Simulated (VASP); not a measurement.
# CaP2Ru2: structure and properties in VASP, part 4 of 4

Aim: relax CaP2Ru2 with rev-vdW-DF2, compute its properties on that cell and hold them against experiment. The start is a computed cell from the Materials Project.

VASP 6.6.1; rev-vdW-DF2; plane waves and PAW (Ca_sv, P, Ru_pv).

Still holding for the runs below: Spin-orbit coupling is off here; it would split degenerate levels.

So far. Step 5 (Band structure (rev-vdW-DF2)): There is no gap at this level. Step 6 (Total and projected DOS (rev-vdW-DF2)): The finer mesh and the other smearing move the Fermi level by +0.01 eV from the 7×7×7 run, a small shift, which tests the Fermi level alone. Of the states within 0.3 eV of the Fermi level, the largest shares in the PAW spheres are Ru d 47 % and P p 6 %. The rest lies in smaller channels or between the spheres. The relaxed cell has a = 4.054, c = 9.715 Å (conventional setting).

**7. Optical spectrum (rev-vdW-DF2)**

LOPTICS sums transitions from filled to empty bands. NBANDS is raised for it.

File INCAR:

```
SYSTEM = CaP2Ru2
PREC = Accurate
ENCUT = 400
EDIFF = 1E-06
NELM = 100
ISMEAR = 0
SIGMA = 0.05
LREAL = .FALSE.
ALGO = Normal
GGA = MK
AGGAC = 0
LUSE_VDW = .TRUE.
PARAM1 = 0.1234
PARAM2 = 0.711357
ZAB_VDW = -1.8867
LASPH = .TRUE.
NBANDS = 64
LORBIT = 11
LWAVE = .FALSE.
LCHARG = .FALSE.
KPAR = 4
LOPTICS = .TRUE.
NEDOS = 1500
CSHIFT = 0.1
```

File POSCAR:

```
CaP2Ru2
1.0
   -4.0535391856      0.0000000000      0.0000000000
    0.0000000000      4.0535391856      0.0000000000
    2.0267695928     -2.0267695928     -4.8576881732
Ca P Ru
1 2 2
Direct
    0.0000000000      0.0000000000      0.0000000000
    0.3690945770      0.3690945770      0.7381891541
    0.6309054230      0.6309054230      0.2618108459
    0.7500000000      0.2500000000      0.5000000000
    0.2500000000      0.7500000000      0.5000000000
```

File KPOINTS:

```
Automatic mesh
0
Gamma
11 11 11
0 0 0
```

PAW data sets: Ca_sv, P and Ru_pv (PBE family, release 64).

Command:

```
> mpirun -np 4 vasp_std
```

Log:

```text
[... set-up lines as in an earlier step ...]
 entering main loop
       N       E                     dE             d eps       ncg     rms          rms(c)
DAV:   1     0.469740743128E+03    0.46974E+03   -0.19224E+04 16184   0.624E+02
DAV:   2    -0.653330164151E+01   -0.47627E+03   -0.44128E+03 17968   0.240E+02
DAV:   3    -0.270843566395E+02   -0.20551E+02   -0.20107E+02 20248   0.534E+01
DAV:   4    -0.274481961983E+02   -0.36384E+00   -0.36217E+00 21520   0.577E+00
DAV:   5    -0.274530384191E+02   -0.48422E-02   -0.48418E-02 18488   0.613E-01    0.230E+01
DAV:   6    -0.265458019259E+02    0.90724E+00   -0.19407E+00 18312   0.935E+00    0.731E+00
DAV:   7    -0.262303656039E+02    0.31544E+00   -0.45066E-01 17760   0.476E+00    0.625E+00
DAV:   8    -0.261486112321E+02    0.81754E-01   -0.10413E-01 19888   0.190E+00    0.652E-01
DAV:   9    -0.261473650024E+02    0.12462E-02   -0.10373E-02 20896   0.351E-01    0.228E-01
DAV:  10    -0.261472931928E+02    0.71810E-04   -0.61326E-04 20576   0.727E-02    0.159E-01
DAV:  11    -0.261473321760E+02   -0.38983E-04   -0.91290E-05 18776   0.288E-02    0.515E-02
DAV:  12    -0.261473371744E+02   -0.49984E-05   -0.65571E-06 21104   0.983E-03    0.189E-02
DAV:  13    -0.261473371665E+02    0.78880E-08   -0.90734E-07 16920   0.268E-03
   1 F= -.26147337E+02 E0= -.26146267E+02  d E =-.214124E-02
 optical routines
 imaginary and real dielectric function
 recalculating local potential from charge density
 direction            1
 direction            2
 direction            3
```

Run time: 70 s. Hardware: 4 MPI ranks of Intel Xeon 6975P-C (Granite Rapids), shared host; peak memory 3.9 GiB.

Parts of OUTCAR (step 7):

```text
   k-points           NKPTS =    126   k-points in BZ     NKDIM =    126   number of bands    NBANDS=     64

   NELECT =      48.0000    total number of electrons

 E-fermi :   9.1206

 k-point     1 :       0.0000    0.0000    0.0000
  band No.  band energies     occupation
    ...
     20       7.7092      2.00000
     21       7.8411      2.00000
     22       8.5341      2.00000
     23       8.7246      2.00000
     24       8.7246      2.00000
     25       9.9280      0.00000
     26      10.2557      0.00000
     27      11.2695      0.00000
     28      11.2695      0.00000
     29      12.0229      0.00000
    ...

  Total        0.0958733      0.0958733     -0.0406422      0.0000000      0.0000000     -0.0000000
  in kB        1.9244635      1.9244635     -0.8158108      0.0000000      0.0000000     -0.0000000
  external PRESSURE =       1.0110387 kB  Pullay stress =       0.0000000 kB

 POSITION                                       TOTAL-FORCE (eV/Angst)
 -----------------------------------------------------------------------------------
      0.00000      0.00000      0.00000         0.000000     -0.000000     -0.000000
      0.00000     -0.00000     -3.58589         0.000000     -0.000000      0.041541
     -2.02677      2.02677     -1.27180        -0.000000      0.000000     -0.041541
     -2.02677      0.00000     -2.42884        -0.000000     -0.000000      0.000000
      0.00000      2.02677     -2.42884         0.000000      0.000000     -0.000000
 -----------------------------------------------------------------------------------
    total drift:                               -0.000000      0.000000     -0.000000

  FREE ENERGIE OF THE ION-ELECTRON SYSTEM (eV)
  ---------------------------------------------------
  free  energy   TOTEN  =       -26.1473371665 eV

  energy  without entropy=      -26.1451959314  energy(sigma->0) =      -26.14626655

Total vdW correction in eV:      6.1668145

Total vdW correction in eV:      6.1668145

 plasma frequency squared (from intraband transitions) (eV^2)
  --------------------------------------------------------------------------------------
      14.056       0.000       0.000
       0.000      14.056      -0.000
       0.000      -0.000      32.539

[... 7 parts as in an earlier step ...]

[... 9 further parts left out ...]
```

These are independent-particle spectra without excitons or local fields. Fine structure and low peaks depend on the mesh and on CSHIFT. The intraband (Drude) part is not in this spectrum.

Numbers from this step:

```yaml
scf_cycles: 13
bands: 64
energy_at_zero_smearing: -26.15 eV
fermi_energy: 9.121 eV
pressure: 0.1011 GPa
```

The imaginary dielectric function has structure finer than the step of the table below, so its rows give means over 0.5 eV, whole bins alone (the curve runs from 0 to 25.0 eV). Peaks (eV: height): xx 0.33: 15.6, 2.10: 19.2; zz 0.33: 33.6, 0.77: 23.0, 5.31: 12.4.

The imaginary dielectric function by photon energy; means over each step:

```
photon energy (eV)     xx     zz
               0.5   10.8   22.6
               1.0   14.3   19.5
               1.5   16.7   10.0
               2.0   18.6   11.4
               2.5   18.6   7.07
               3.0   15.0   4.78
               3.5   10.3   4.80
               4.0   9.98   7.36
               4.5   10.5   9.17
               5.0   9.22   10.8
               5.5   7.28   11.4
               6.0   6.04   9.06
               6.5   6.12   9.68
               7.0   6.28   8.99
               7.5   6.19   7.34
               8.0   5.79   6.88
               8.5   6.64   6.07
               9.0   6.89   4.47
               9.5   5.21   3.74
              10.0   4.15   3.66
              10.5   3.78   3.05
              11.0   3.34   2.92
              11.5   2.64   2.77
              12.0   2.61   2.48
              12.5   2.56   2.03
              13.0   2.54   1.94
              13.5   2.41   1.79
              14.0   1.94   1.55
              14.5   1.50   1.34
              15.0   1.30   1.40
              15.5   1.07   1.21
              16.0  0.929   1.11
              16.5   1.03   1.16
              17.0  0.910   1.04
              17.5  0.828  0.938
              18.0  0.674  0.970
              18.5  0.565  0.958
              19.0  0.501  0.722
              19.5  0.465  0.517
              20.0  0.392  0.491
              20.5  0.381  0.527
              21.0  0.366  0.522
              21.5  0.379  0.480
              22.0  0.456  0.518
              22.5  0.533  0.582
              23.0  0.551  0.648
              23.5  0.519  0.656
              24.0  0.523  0.650
              24.5  0.594  0.663
```

Table of real dielectric function by photon energy:

```
photon energy (eV)      xx       zz
               0.0    34.7     47.9
               0.5    23.2     19.7
               1.0    22.8     9.93
               1.5    20.0     8.18
               2.0    13.1     5.91
               2.5    7.23     4.61
               3.0    2.26     5.63
               3.5    1.95     8.48
               4.0    4.08     8.98
               4.5    2.11     7.63
               5.0  -0.295     6.23
               5.5  -0.274     2.44
               6.0   0.405     1.75
               6.5    1.49     1.92
               7.0   0.840   -0.370
               7.5   0.645    -1.40
               8.0   0.580    -1.29
               8.5   0.516    -2.31
               9.0   -1.07    -2.57
               9.5   -2.55    -1.44
              10.0   -1.86    -1.63
              10.5   -1.87    -1.46
              11.0   -1.94    -1.32
              11.5   -1.41    -1.14
              12.0   -1.16    -1.41
              12.5  -0.887    -1.04
              13.0  -0.983   -0.820
              13.5   -1.25   -0.953
              14.0   -1.63   -0.900
              14.5   -1.23   -0.622
              15.0   -1.15   -0.472
              15.5  -0.936   -0.483
              16.0  -0.674   -0.321
              16.5  -0.537   -0.348
              17.0  -0.563   -0.309
              17.5  -0.474   -0.113
              18.0  -0.477   -0.166
              18.5  -0.285   -0.169
              19.0  -0.186   -0.289
              19.5  -0.106  -0.1000
              20.0  0.0490    0.119
              20.5   0.160    0.201
              21.0   0.272    0.251
              21.5   0.380    0.361
              22.0   0.498    0.475
              22.5   0.492    0.565
              23.0   0.493    0.538
              23.5   0.566    0.541
              24.0   0.680    0.596
              24.5   0.797    0.634
```

**8. What came out**

```json
{
 "relaxed volume": "15.96 Å³/atom",
 "relaxed conventional cell a, b, c": "4.054, 4.054, 9.715 Å",
 "space group after relaxing, within 0.02 Å": "I4/mmm (No. 139)",
 "band gap": "none, a metal",
 "DOS at the Fermi level": "1.40 states/eV/cell"
}
```

In words: With rev-vdW-DF2, CaP2Ru2 relaxes to 15.96 Å³/atom in space group I4/mmm (held by the symmetry of the run) and comes out as a metal. Band structure (rev-vdW-DF2): Of the bands kept, 2 cross the Fermi level on this path. Spin-orbit coupling is left out; it would split some degenerate bands. No search among competing phases was made, and a listed structure need not be the one stable at ambient conditions. All values are for a static lattice at zero temperature.

Computed beside measured:

| quantity | measured | rev-vdW-DF2 |
| --- | --- | --- |
| lattice constant a (Å) | 4.044 | 4.054 (+0.2 %) |
| lattice constant c (Å) | not in our table of this source | 9.715 |

Measured values from arxiv:2103.15344 (2021).

Verdict: The lattice constant a is off by +0.2 %: good agreement. The grades are ours: good and fair within 0.7 and 1.5 % for the lattice constant a. Zero-point motion and thermal expansion are not in the computed lattice constants.

[Lines on the potential files, build, host, timing and source positions are cut from VASP's logs without a mark.]

[Logs are printed without paths, hosts, clocks, repeated set-up lines and the standing remarks that a program may print on its own settings, such as how far it seeks lower states.]

[Hosts, paths, dates, database ids (printed as entryN), source tags and the programs' standing remarks are cut or masked in the printed files.]

[A measured line is paired with the nearest computed mode of its activity, which favours agreement.]

[In band tables of VASP the shares of atoms and orbitals are scaled to a sum of 1 inside the atoms' spheres.]
